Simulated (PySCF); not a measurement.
Gas-phase reaction: BH2Cl + BCl3 → 2 HCl + 2 BCl

Computed with PySCF (xtb for GFN2) and rigid-rotor harmonic-oscillator thermochemistry at 1 bar. † marks an energy on the PBE0/def2-TZVP geometry and frequencies; other levels use their own. MP2 freezes the core. 6-31G* has spherical d functions here. All species are closed-shell singlets. BH2Cl: computed as isolated molecules; such fragments, hydroxides, amides, oligomers or adducts are transient or little studied in the gas. MP2 isn't extrapolated to the basis-set limit.

```json
[
 {"level": "BLYP/def2-TZVP†", "ΔH°(298 K), kJ": "…"},
 {"level": "GFN2-xTB", "ΔH°(298 K), kJ": "724"},
 {"level": "HF/6-31G*", "ΔH°(298 K), kJ": "…"},
 {"level": "MP2/def2-SVP†", "ΔH°(298 K), kJ": "733"},
 {"level": "PBE/def2-SVP", "ΔH°(298 K), kJ": "739"},
 {"level": "PBE0/def2-QZVP†", "ΔH°(298 K), kJ": "706"},
 {"level": "PBE0/def2-SVP†", "ΔH°(298 K), kJ": "…"},
 {"level": "r2SCAN/def2-TZVP†", "ΔH°(298 K), kJ": "723"},
 {"level": "LDA/def2-TZVP†", "ΔH°(298 K), kJ": "…"},
 {"level": "ωB97M-V/def2-TZVP†", "ΔH°(298 K), kJ": "679"},
 {"level": "ωB97X-V/def2-TZVP†", "ΔH°(298 K), kJ": "702"}
]
```

### Question
Fill in the missing entries.

### Answer

- BLYP/def2-TZVP†, ΔH°(298 K), kJ: 650
- HF/6-31G*, ΔH°(298 K), kJ: 689
- PBE0/def2-SVP†, ΔH°(298 K), kJ: 752
- LDA/def2-TZVP†, ΔH°(298 K), kJ: 779
